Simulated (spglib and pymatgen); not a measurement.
# La2GeI2: one structure

Space group R-3m, hexagonal axes (No. 166); a = 4.500 Å, b = 4.500 Å, c = 33.339 Å, α = 90.00°, β = 90.00°, γ = 120.00°

```tsv
atom	site	symmetry	x	y	z
La	6c	3m	0.0000	0.0000	0.3836
Ge	3a	-3m	0.0000	0.0000	0.0000
I	6c	3m	0.0000	0.0000	0.2212
```

Q: Compute the powder pattern for Ag Kα radiation (λ = 0.560885 Å).

A: Simulated powder pattern, Ag Kα, λ = 0.560885 Å (kinematic, ideal powder, no thermal factors, no anomalous dispersion; the 30 strongest lines at most, above 1 %, up to 2θ = 30°):

| 2θ (°) | I/Imax (%) | hkl |
|---|---|---|
| 2.89 | 20 | (0003) |
| 5.79 | 6.8 | (0006) |
| 8.31 | 3.3 | (1 0 -1 1) |
| 8.48 | 9.0 | (0 1 -1 2) |
| 9.56 | 100 | (0 1 -1 5) |
| 10.67 | 22 | (1 0 -1 7) |
| 11.31 | 32 | (0 1 -1 8) |
| 11.59 | 6.3 | (0 0 0 12) |
| 12.71 | 14 | (1 0 -1 10) |
| 14.32 | 49 | (1 1 -2 0) |
| 15.04 | 33 | (1 0 -1 13) |
| 15.46 | 3.6 | (1 1 -2 6) |
| 17.25 | 21 | (2 0 -2 5) |
| 17.42 | 8.1 | (0 0 0 18) |
| 17.89 | 5.5 | (0 2 -2 7) |
| 18.29 | 8.7 | (2 0 -2 8) |
| 18.46 | 11 | (1 1 -2 12) |
| 19.19 | 4.6 | (0 2 -2 10) |
| 20.83 | 13 | (0 2 -2 13) |
| 21.09 | 3.5 | (0 1 -1 20) |
| 22.49 | 20 | (1 2 -3 5) |
| 22.62 | 23 | (1 1 -2 18) |
| 22.99 | 5.3 | (2 1 -3 7) |
| 23.30 | 8.5 | (1 2 -3 8) |
| 23.83 | 5.4 | (0 1 -1 23) |
| 24.03 | 4.7 | (2 1 -3 10) |
| 24.94 | 10.0 | (3 0 -3 0) |
| 25.37 | 15 | (2 1 -3 13) |
| 25.68 | 4.1 | (1 0 -1 25) |
| 28.87 | 6.3 | (2 2 -4 0) |

Structure: Materials Project mp-637213, relaxed with DFT. Analysis: spglib and pymatgen, 0.01 Å.
